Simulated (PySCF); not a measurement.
Gas-phase reaction: HCOOH + CH₃OCH₃ ⇌ CH₃OH + 2 HCHO (formaldehyde)

Method: PySCF energies plus ideal-gas RRHO corrections (1 bar). 'Table' is the NASA 1993 thermochemical table (part measured, part estimated). † marks an energy on the PBE0/def2-TZVP geometry and frequencies; other levels use their own. MP2 and CCSD(T) freeze the core. 6-31G* has spherical d functions here. All species are closed-shell singlets. B3LYP is the form with VWN-RPA correlation. MP2 isn't extrapolated to the basis-set limit. CCSD(T) isn't extrapolated to the basis-set limit.

| level | ΔH°(298 K), kJ |
|---|---|
| table | 144.6 |
| B3LYP/def2-TZVP† | 135.3 |
| CCSD(T)/def2-TZVPP† | 139.9 |
| HF/6-31G* | 136.9 |
| HF/def2-TZVP† | … |
| MP2/def2-SVP† | 150.8 |
| PBE/def2-TZVP† | … |
| PBE0/def2-QZVP† | … |
| PBE0/def2-TZVP | 163.2 |
| LDA/def2-TZVP† | 219.3 |
| ωB97M-V/def2-TZVP† | … |

Question: Complete the blanks.

Answer: 
- HF/def2-TZVP†, ΔH°(298 K), kJ: 122.9
- PBE/def2-TZVP†, ΔH°(298 K), kJ: 154.9
- PBE0/def2-QZVP†, ΔH°(298 K), kJ: 160.9
- ωB97M-V/def2-TZVP†, ΔH°(298 K), kJ: 152.1
